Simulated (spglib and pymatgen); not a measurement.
Space group Pm-3m (No. 221); a = b = c = 3.819 Å, α = β = γ = 90.00°

| atom | site | symmetry | x | y | z |
|---|---|---|---|---|---|
| Cr | 3c | 4/mm.m | 0.0000 | 0.5000 | 0.5000 |
| Rh | 1a | m-3m | 0.0000 | 0.0000 | 0.0000 |
| N | 1b | m-3m | 0.5000 | 0.5000 | 0.5000 |

### Question
Compute the powder pattern for Cu Kα radiation (λ = 1.54184 Å).

### Answer
Simulated powder pattern, Cu Kα, λ = 1.54184 Å (kinematic, ideal powder, no thermal factors, no anomalous dispersion; the 30 strongest lines at most, above 1 %, up to 2θ = 90°):

```csv
2θ (°),I/Imax (%),hkl
23.29,7.0,(100)
33.17,18,(110)
40.93,100,(111)
47.62,56,(200)
53.66,3.8,(210)
59.26,6.4,(211)
69.63,32,(220)
74.53,2.1,(221)+(300)
79.33,2.8,(310)
84.05,32,(311)
88.73,11,(222)
```

Coordinates from mp-21244 of the Materials Project (computed, not measured). Worked out with spglib and pymatgen to 0.01 Å.
